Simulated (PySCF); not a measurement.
Gas-phase reaction: 3 SiH₂Cl₂ + SiCl → 2 H₃SiSiCl₃ + Cl

Computed with PySCF and rigid-rotor harmonic-oscillator thermochemistry at 1 bar. † marks an energy on the PBE0/def2-TZVP geometry and frequencies; other levels use their own. CCSD(T) freezes the core. 6-31G* has spherical d functions here. Open shells (unrestricted): SiCl (multiplicity 2, electronic degeneracy 4), Cl (multiplicity 2, electronic degeneracy 6); the rest are closed-shell singlets. Spin-orbit splitting is ignored; it lowers the true energy and changes the entropy of SiCl, Cl. B3LYP is the form with VWN-RPA correlation. H₃SiSiCl₃: computed as isolated molecules; such fragments, hydroxides, amides, oligomers or adducts are transient or little studied in the gas. CCSD(T) isn't extrapolated to the basis-set limit. The harmonic model lacks anharmonicity and excited electronic states, which grow with temperature; levels with a mode under 35 cm⁻¹ are left out. Internal rotation in H₃SiSiCl₃ is treated as a harmonic vibration of one conformer, which makes the entropy rough.

```tsv
level	ΔE electronic, kJ	ΔH°(298 K), kJ	ΔS°(298 K), J/K	ΔG°(800 K), kJ
B3LYP/def2-TZVP†	44	45	-178	178
BLYP/def2-TZVP†	56	57	-178	190
CCSD(T)/def2-SVP†	4	5	-178	138
HF/6-31G*	22	22	-188	164
HF/def2-TZVP†	36	37	-178	171
PBE0/def2-SVP†	-9	-8	-178	125
PBE0/def2-TZVP	12	13	-178	147
r2SCAN/def2-TZVP†	6	8	-178	141
LDA/def2-TZVP†	-4	-3	-178	131
ωB97M-V/def2-TZVP†	24	25	-178	158
ωB97X-V/def2-TZVP†	0	2	-178	135
```
ΔH° is lowest at PBE0/def2-SVP† and highest at BLYP/def2-TZVP†. No reference value is set beside these.
